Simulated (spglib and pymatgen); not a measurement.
A powder of Pr$_{2}$Ni$_{12}$As$_{7}$ is hexagonal.

Simulated powder pattern, Co Kα, λ = 1.79026 Å (kinematic, ideal powder, no thermal factors, no anomalous dispersion; the 18 strongest lines at most, above 1 %, up to 2θ = 90°):

```csv
2θ (°),I/Imax (%)
37.23,14
38.78,16
43.72,100
45.09,5.4
47.04,9.6
47.65,10
52.55,12
53.12,5.3
54.78,28
54.85,21
60.95,20
64.62,21
69.13,6.2
75.04,4.8
77.98,6.1
79.36,7.4
82.26,6.2
86.43,16
```

Task: Index the lines and give the lattice centring and cell parameters.

Result: Centring P, a = b = 9.339 Å, c = 3.891 Å, α = β = 90.00°, γ = 120.00°. Lines: 37.23° (2 0 -2 1), 38.78° (3 0 -3 0), 43.72° (1 2 -3 1)+(2 1 -3 1), 45.09° (2 2 -4 0), 47.04° (3 1 -4 0)+(1 3 -4 0), 47.65° (3 0 -3 1), 52.55° (4 0 -4 0), 53.12° (2 2 -4 1), 54.78° (0002), 54.85° (3 1 -4 1)+(1 3 -4 1), 60.95° (4 1 -5 0)+(1 4 -5 0), 64.62° (2 3 -5 1)+(3 2 -5 1), 69.13° (3 0 -3 2), 75.04° (3 1 -4 2)+(1 3 -4 2), 77.98° (4 2 -6 1)+(2 4 -6 1), 79.36° (4 0 -4 2), 82.26° (5 1 -6 1)+(1 5 -6 1), 86.43° (4 1 -5 2)+(1 4 -5 2). The structure behind the pattern has space group P-6 (No. 174); the lines alone need not fix it.

Structure: Materials Project mp-861597, relaxed with DFT. Analysis: spglib and pymatgen, 0.01 Å.
